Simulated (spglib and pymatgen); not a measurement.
# Tb(CoSi)₂: one structure

```yaml
crystal:
  lattice:
    - [-1.92908, 1.92908, 4.86170]
    - [1.92908, -1.92908, 4.86170]
    - [1.92908, 1.92908, -4.86170]
  atoms:
    - { symbol: Tb, position: [0.00000, 0.00000, 0.00000] }
    - { symbol: Co, position: [0.75000, 0.25000, 0.50000] }
    - { symbol: Co, position: [0.25000, 0.75000, 0.50000] }
    - { symbol: Si, position: [0.62984, 0.62984, 0.00000] }
    - { symbol: Si, position: [0.37016, 0.37016, 0.00000] }
```

Q: Write the same structure as an XYZ file.

A: 
```xyz
5
Lattice="-1.9291 1.9291 4.8617 1.9291 -1.9291 4.8617 1.9291 1.9291 -4.8617" Properties=species:S:1:pos:R:3 pbc="T T T"
Tb     0.0000     0.0000     0.0000
Co     0.0000     1.9291     2.4308
Co     1.9291     0.0000     2.4308
Si     0.0000     0.0000     6.1242
Si     0.0000     0.0000     3.5992
```

Coordinates from mp-3292 of the Materials Project (computed, not measured). Analysis: spglib and pymatgen, 0.01 Å.
